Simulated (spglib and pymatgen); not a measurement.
Simulated powder pattern, Co Kα, λ = 1.79026 Å (kinematic, ideal powder, no thermal factors, no anomalous dispersion; the 14 strongest lines at most, above 1 %, up to 2θ = 90°):

```tsv
2θ (°)	I/Imax (%)
19.38	2.1
33.90	1.9
35.58	8.2
39.35	2.8
49.96	100
52.89	52
54.08	36
60.66	30
65.38	23
71.34	4.3
74.73	4.2
75.34	14
82.34	5.2
85.61	6.8
```

Question: To which candidate does the pattern belong?
A. Ca(NiGe)2, I4/mmm (No. 139), a = b = 4.0529 Å, c = 9.9771 Å, α = β = γ = 90.00°
B. Ni6Ge2B, P-62m (No. 189), a = b = 6.1405 Å, c = 2.9295 Å, α = β = 90.00°, γ = 120.00°
C. Ni2GeO4, Fd-3m, origin choice 1 (No. 227), a = b = c = 8.2210 Å, α = β = γ = 90.00°
D. Ni(BW)2, Immm (No. 71), a = 3.1922 Å, b = 4.5474 Å, c = 7.0663 Å, α = β = γ = 90.00°

Answer: B, Ni6Ge2B, P-62m (No. 189), a = b = 6.1405 Å, c = 2.9295 Å, α = β = 90.00°, γ = 120.00°

Other candidates: Ni2GeO4, DFT-relaxed, Materials Project mp-22638; Ca(NiGe)2, DFT-relaxed, Materials Project mp-2949; Ni(BW)2, DFT-relaxed, Materials Project mp-1070761.

Coordinates from mp-1078540 of the Materials Project (computed, not measured). Worked out with spglib and pymatgen to 0.01 Å.
